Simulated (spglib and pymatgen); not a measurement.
Space group P6/mmm (No. 191); a = b = 8.9323 Å, c = 4.3287 Å, α = β = 90.00°, γ = 120.00°

```json
[
 {"atom": "Ba", "site": "1a", "symmetry": "6/mmm", "x": "0.0000", "y": "0.0000", "z": "0.0000"},
 {"atom": "In", "site": "6m", "symmetry": "mm2", "x": "0.2073", "y": "0.4146", "z": "0.5000"},
 {"atom": "In", "site": "3f", "symmetry": "mmm", "x": "0.0000", "y": "0.5000", "z": "0.0000"},
 {"atom": "Ir", "site": "2c", "symmetry": "-6m2", "x": "0.3333", "y": "0.6667", "z": "0.0000"}
]
```

The cell is strained by -2 % along [010]; perpendicular directions and fractional coordinates are kept.

**Question.** What space group results, and how do the sites split?

**Answer.** Orthorhombic, point group mmm (order 8, from 24), Pearson symbol oS24. Sites in one of the equivalent settings:

Space group Cmmm (No. 65); a = 8.7537 Å, b = 15.4712 Å, c = 4.3287 Å, α = 90.00°, β = 90.00°, γ = 90.00°

| atom | site | symmetry | x | y | z |
|---|---|---|---|---|---|
| Ba | 2a | mmm | 0.0000 | 0.0000 | 0.0000 |
| In | 8q | ..m | 0.3110 | 0.1037 | 0.5000 |
| In | 4j | m2m | 0.5000 | 0.2927 | 0.5000 |
| In | 4e | ..2/m | 0.2500 | 0.2500 | 0.0000 |
| In | 2b | mmm | 0.0000 | 0.5000 | 0.0000 |
| Ir | 4i | m2m | 0.0000 | 0.3333 | 0.0000 |

The structure is the DFT-relaxed one (GGA, GGA+U or r2SCAN) of Materials Project entry mp-1095357. (spglib and pymatgen; tolerance 0.01 Å.)
